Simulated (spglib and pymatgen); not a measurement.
This cell was written in a non-standard basis with a shifted origin.

```yaml
crystal:
  lattice:
    - [0.00000, 3.73969, 0.00000]
    - [-3.29758, 3.73969, 5.58073]
    - [2.96131, 1.86984, 5.58073]
  atoms:
    - { symbol: Fe, position: [0.08617, 0.35829, 0.72651] }
    - { symbol: Rh, position: [0.06878, 0.11294, 0.25199] }
    - { symbol: Rh, position: [0.10356, 0.60364, 0.20103] }
    - { symbol: Se, position: [0.42799, 0.64993, 0.45959] }
    - { symbol: Se, position: [0.41315, 0.15012, 0.48889] }
    - { symbol: Se, position: [0.75919, 0.56646, 0.96413] }
    - { symbol: Se, position: [0.74435, 0.06665, 0.99343] }
```

### Question
Determine the space group and list the independent atoms.

### Answer
Monoclinic, point group 2/m, Pearson symbol mS14; the primitive cell holds 7 atoms. Sites, in one of the equivalent choices of origin:

Space group C2/m (No. 12); a = 12.518 Å, b = 3.740 Å, c = 6.482 Å, α = 90.00°, β = 120.58°, γ = 90.00°

```csv
atom,site,symmetry,x,y,z
Fe,2a,2/m,0.0000,0.0000,0.0000
Rh,4i,m,0.2627,0.0000,0.2801
Se,4i,m,0.3665,0.0000,0.0247
Se,4i,m,0.1188,0.0000,0.4458
```

The structure is the DFT-relaxed one (GGA, GGA+U or r2SCAN) of Materials Project entry mp-1078162. (spglib and pymatgen; tolerance 0.01 Å.)
